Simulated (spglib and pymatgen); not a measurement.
A powder of Er(FeGe)₂ is tetragonal.

Simulated powder pattern, Cu Kα, λ = 1.54184 Å (kinematic, ideal powder, no thermal factors, no anomalous dispersion; the 18 strongest lines at most, above 1 %, up to 2θ = 90°):

| 2θ (°) | I/Imax (%) |
|---|---|
| 16.36 | 7.9 |
| 24.34 | 8.0 |
| 32.59 | 29 |
| 33.06 | 7.0 |
| 33.88 | 81 |
| 36.68 | 100 |
| 46.76 | 50 |
| 48.07 | 46 |
| 58.99 | 33 |
| 61.43 | 11 |
| 68.28 | 15 |
| 69.31 | 30 |
| 69.37 | 6.6 |
| 77.73 | 5.2 |
| 78.45 | 7.1 |
| 80.09 | 19 |
| 87.80 | 8.2 |
| 87.86 | 14 |

Question: Index the lines and give the lattice centring and cell parameters.

Answer: Centring I, a = b = 3.885 Å, c = 10.838 Å, α = β = γ = 90.00°. Lines: 16.36° (002), 24.34° (101), 32.59° (110), 33.06° (004), 33.88° (103), 36.68° (112), 46.76° (200), 48.07° (105), 58.99° (213), 61.43° (116), 68.28° (220), 69.31° (215), 69.37° (008), 77.73° (310), 78.45° (303), 80.09° (312), 87.80° (305), 87.86° (208). The structure behind the pattern has space group I4/mmm (No. 139); the lines alone need not fix it.

Structure: Materials Project mp-5451, relaxed with DFT. Analysis: spglib and pymatgen, 0.01 Å.
